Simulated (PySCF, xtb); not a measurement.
C₂H₃ClO₂Si, SMILES Cl[SiH]1OC=CO1.

Harmonic wavenumbers (cm⁻¹) from GFN2-xTB run with xtb 6.7.1 at its own minimum, in rising order: 126, 138, 283, 476, 503, 573, 579, 717, 719, 748, 776, 819, 848, 1024, 1069, 1165, 1208, 1657, 2398, 3158, 3175.

**Question.** What does B3LYP-D3(BJ)/def2-SVP run with PySCF give at its own minimum? (An estimate is asked for; the answer gives what the named calculation found.)

**Answer.** 109, 184, 312, 510, 550, 584, 711, 742, 756, 827, 853, 871, 887, 1079, 1080, 1213, 1333, 1675, 2333, 3248, 3269. Paired by order, the mean absolute difference is 54 cm⁻¹ and the zero-point energies are 31.7 and 33.1 kcal/mol.
